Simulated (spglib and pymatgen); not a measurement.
```cif
data_Bi4Gd16Ni8Si8
_chemical_formula_sum 'Gd16 Si8 Ni8 Bi4'
_space_group_name_H-M_alt 'Pnma'
_space_group_IT_number 62
_space_group_name_Hall '-P 2ac 2n'
_cell_length_a 11.33647
_cell_length_b 4.21545
_cell_length_c 16.84167
_cell_angle_alpha 90.000
_cell_angle_beta 90.000
_cell_angle_gamma 90.000
loop_
_atom_site_label
_atom_site_type_symbol
_atom_site_symmetry_multiplicity
_atom_site_Wyckoff_symbol
_atom_site_fract_x
_atom_site_fract_y
_atom_site_fract_z
_atom_site_occupancy
Gd1 Gd 4 c 0.19690 0.25000 0.18830 1
Gd2 Gd 4 c 0.04670 0.25000 0.39700 1
Gd3 Gd 4 c 0.05870 0.25000 0.77760 1
Gd4 Gd 4 c 0.18570 0.25000 0.96880 1
Si1 Si 4 c 0.18340 0.75000 0.31420 1
Si2 Si 4 c 0.47920 0.25000 0.40820 1
Ni1 Ni 4 c 0.06260 0.75000 0.06010 1
Ni2 Ni 4 c 0.28880 0.25000 0.34640 1
Bi1 Bi 4 c 0.16330 0.25000 0.57800 1
```

Problem. Do the factor-group analysis of the Γ-point phonons.

Solution. Point group mmm, 36 atoms in the primitive cell, 108 modes. Γ = 18Ag + 9B1g + 18B2g + 9B3g + 9Au + 18B1u + 9B2u + 18B3u. Acoustic: B1u + B2u + B3u. IR active: 17B1u + 8B2u + 17B3u. Raman active: 18Ag + 9B1g + 18B2g + 9B3g. Silent: 9Au. (Labels as in phonopy's character tables, standard setting.)

Problem. Can this crystal be polar, piezoelectric or chiral, and how many independent tensor components has it?

Solution. 
* **Point group**: mmm
* **Centre of inversion**: yes
* **Chiral (Sohncke) group**: no
* **Spontaneous polarisation**: forbidden
* **Dielectric tensor**: 3 independent; non-zero ε11, ε22, ε33
* **Piezoelectric tensor**: all zero
* **Elastic tensor**: 9 independent; non-zero C11, C12, C13, C22, C23, C33, C44, C55, C66

(Cartesian frame: a along x, b in the xy plane; Voigt indices.)

Structure: Materials Project mp-1213412, relaxed with DFT. Analysis: spglib and pymatgen, 0.01 Å.
